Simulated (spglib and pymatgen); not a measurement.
Data:

```
CELL_PARAMETERS angstrom
      4.07811     0.00000     0.00000
      0.00000    20.23891     0.00000
      0.00000     0.00000     5.23564
ATOMIC_POSITIONS crystal
  V  0.56319 0.30772 0.75000
  V  0.43681 0.69228 0.25000
  V  0.56319 0.19228 0.25000
  V  0.43681 0.80772 0.75000
  Ag 0.62795 0.51820 0.25000
  Ag 0.37205 0.48180 0.75000
  Ag 0.62795 0.98180 0.75000
  Ag 0.37205 0.01820 0.25000
  Se 0.19924 0.37832 0.25000
  Se 0.80076 0.62168 0.75000
  Se 0.19924 0.12168 0.75000
  Se 0.80076 0.87832 0.25000
  O  0.52455 0.88052 0.99595
  O  0.47545 0.11948 0.00405
  O  0.47545 0.11948 0.49595
  O  0.52455 0.88052 0.50405
  O  0.52455 0.61948 0.00405
  O  0.47545 0.38052 0.99595
  O  0.47545 0.38052 0.50405
  O  0.52455 0.61948 0.49595
  O  0.88700 0.54015 0.75000
  O  0.11300 0.45985 0.25000
  O  0.88700 0.95985 0.25000
  O  0.11300 0.04015 0.75000
  O  0.04059 0.68666 0.25000
  O  0.95941 0.31334 0.75000
  O  0.04059 0.81334 0.75000
  O  0.95941 0.18666 0.25000
  O  0.52518 0.75000 0.50000
  O  0.47482 0.25000 0.50000
  O  0.47482 0.25000 0.00000
  O  0.52518 0.75000 0.00000
```

Task: Determine the space group and list the independent atoms.

Result: Orthorhombic, point group mmm, Pearson symbol oP32; the primitive cell holds 32 atoms. Sites, in one of the equivalent choices of origin:

Space group Pbcm (No. 57); a = 4.078 Å, b = 20.239 Å, c = 5.236 Å, α = β = γ = 90.00°

| atom | site | symmetry | x | y | z |
|---|---|---|---|---|---|
| V | 4d | ..m | 0.5632 | 0.1923 | 0.2500 |
| Ag | 4d | ..m | 0.3720 | 0.0182 | 0.2500 |
| Se | 4d | ..m | 0.1992 | 0.3783 | 0.2500 |
| O | 8e | 1 | 0.4754 | 0.1195 | 0.0040 |
| O | 4d | ..m | 0.1130 | 0.4599 | 0.2500 |
| O | 4d | ..m | 0.0406 | 0.6867 | 0.2500 |
| O | 4c | 2.. | 0.4748 | 0.2500 | 0.0000 |

Structure: Materials Project mp-557135, relaxed with DFT. Worked out with spglib and pymatgen to 0.01 Å.
